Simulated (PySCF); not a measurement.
Gas-phase reaction: B(OH)3 → BH + 2 H + 3 O

Method: PySCF energies (xtb for GFN2) plus ideal-gas RRHO corrections (1 bar). † marks an energy on the PBE0/def2-TZVP geometry and frequencies; other levels use their own. CCSD(T) freezes the core. Open shells (unrestricted): H (multiplicity 2), O (multiplicity 3); the rest are closed-shell singlets. GFN2 has no spin-polarisation term. Spin-orbit splitting is ignored; it lowers the true energy and changes the entropy of O. B3LYP is the form with VWN-RPA correlation. CCSD(T) isn't extrapolated to the basis-set limit.

```json
[
 {"level": "B3LYP/def2-TZVP†", "ΔH°(298 K), kJ": "___"},
 {"level": "BLYP/def2-TZVP†", "ΔH°(298 K), kJ": "___"},
 {"level": "CCSD(T)/def2-SVP†", "ΔH°(298 K), kJ": "2474"},
 {"level": "CCSD(T)/def2-TZVPP†", "ΔH°(298 K), kJ": "2548"},
 {"level": "GFN2-xTB", "ΔH°(298 K), kJ": "3693"},
 {"level": "PBE/def2-SVP", "ΔH°(298 K), kJ": "___"},
 {"level": "PBE/def2-TZVP†", "ΔH°(298 K), kJ": "2688"},
 {"level": "PBE0/def2-QZVP†", "ΔH°(298 K), kJ": "___"},
 {"level": "PBE0/def2-SVP†", "ΔH°(298 K), kJ": "2633"},
 {"level": "r2SCAN/def2-TZVP†", "ΔH°(298 K), kJ": "2645"},
 {"level": "ωB97M-V/def2-TZVP†", "ΔH°(298 K), kJ": "2621"}
]
```

Complete the blanks.


- B3LYP/def2-TZVP†, ΔH°(298 K), kJ: 2589
- BLYP/def2-TZVP†, ΔH°(298 K), kJ: 2606
- PBE/def2-SVP, ΔH°(298 K), kJ: 2728
- PBE0/def2-QZVP†, ΔH°(298 K), kJ: 2618
